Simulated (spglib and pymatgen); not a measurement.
Total pair distribution g(r) of the ideal crystal, all pairs weighted alike, broadened by a Gaussian of σ = 0.08 Å:

(r (Å), g(r)): (2.0, 0.00); (2.1, 0.15); (2.2, 0.94); (2.3, 1.31); (2.4, 1.34); (2.5, 3.90); (2.6, 3.50); (2.7, 2.72); (2.8, 3.54); (2.9, 1.21); (3.0, 0.09); (3.1, 0.00); (3.2, 0.00); (3.3, 0.00); (3.4, 0.00); (3.5, 0.00); (3.6, 0.00); (3.7, 0.01); (3.8, 0.14); (3.9, 0.62); (4.0, 1.25); (4.1, 2.24); (4.2, 3.23); (4.3, 2.68); (4.4, 0.82); (4.5, 1.17); (4.6, 1.08); (4.7, 0.22); (4.8, 0.01); (4.9, 0.08); (5.0, 0.69); (5.1, 1.89); (5.2, 2.68); (5.3, 2.03); (5.4, 0.81); (5.5, 0.11); (5.6, 0.00); (5.7, 0.00); (5.8, 0.00); (5.9, 0.05); (6.0, 0.72)

Problem. To which candidate does the pair distribution belong?
A) GeSe, Fm-3m (No. 225), a = b = c = 5.6169 Å, α = β = γ = 90.00°
B) Cr3Ge, Pm-3n (No. 223), a = b = c = 4.5494 Å, α = β = γ = 90.00°
C) CrGe, P2₁3 (No. 198), a = b = c = 4.7675 Å, α = β = γ = 90.00°
D) GeSe2, Fdd2 (No. 43), a = 12.3291 Å, b = 24.0320 Å, c = 7.9416 Å, α = β = γ = 90.00°

Solution. B, Cr3Ge, Pm-3n (No. 223), a = b = c = 4.5494 Å, α = β = γ = 90.00°

Other candidates: GeSe, DFT-relaxed, Materials Project mp-10759; GeSe2, DFT-relaxed, Materials Project mp-1190257; CrGe, DFT-relaxed, Materials Project mp-20861.

Coordinates from mp-20685 of the Materials Project (computed, not measured). Worked out with spglib and pymatgen to 0.01 Å.
